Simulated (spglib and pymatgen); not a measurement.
# SrNbO₃ in Pm-3m

Space group Pm-3m (No. 221); a = 4.0697 Å, b = 4.0697 Å, c = 4.0697 Å, α = 90.00°, β = 90.00°, γ = 90.00°

| atom | site | symmetry | x | y | z |
|---|---|---|---|---|---|
| Sr | 1b | m-3m | 0.5000 | 0.5000 | 0.5000 |
| Nb | 1a | m-3m | 0.0000 | 0.0000 | 0.0000 |
| O | 3d | 4/mm.m | 0.0000 | 0.0000 | 0.5000 |

Decompose the zone-centre vibrations into irreducible representations and say which are IR or Raman active.

Point group m-3m, 5 atoms in the primitive cell, 15 modes. Γ = 4T1u + T2u. Acoustic: T1u. IR active: 3T1u. Raman active: none. Silent: T2u. (Labels as in phonopy's character tables, standard setting.)

Structure: Materials Project mp-7006, relaxed with DFT. (spglib and pymatgen; tolerance 0.01 Å.)
